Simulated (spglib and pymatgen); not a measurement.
```
MnCu2SnTe4
1.0
   -3.09847     3.09847     6.19156
    3.09847    -3.09847     6.19156
    3.09847     3.09847    -6.19156
Mn Cu Sn Te
1 2 1 4
Direct
  0.00000   0.00000   0.00000
  0.25000   0.75000   0.50000
  0.75000   0.25000   0.50000
  0.50000   0.50000   0.00000
  0.89765   0.37801   0.00000
  0.62199   0.62199   0.51964
  0.37801   0.89765   0.00000
  0.10235   0.10235   0.48036
```

Problem. Find the space group, the conventional cell and the occupied Wyckoff positions.

Solution. Tetragonal, point group -42m, Pearson symbol tI16; the primitive cell holds 8 atoms. Sites, in one of the equivalent choices of origin:

Space group I-42m (No. 121); a = b = 6.197 Å, c = 12.383 Å, α = β = γ = 90.00°

| atom | site | symmetry | x | y | z |
|---|---|---|---|---|---|
| Mn | 2a | -42m | 0.0000 | 0.0000 | 0.0000 |
| Cu | 4d | -4.. | 0.0000 | 0.5000 | 0.2500 |
| Sn | 2b | -42m | 0.0000 | 0.0000 | 0.5000 |
| Te | 8i | ..m | 0.2598 | 0.2598 | 0.3622 |

Structure: Materials Project mp-1025532, relaxed with DFT. Worked out with spglib and pymatgen to 0.01 Å.
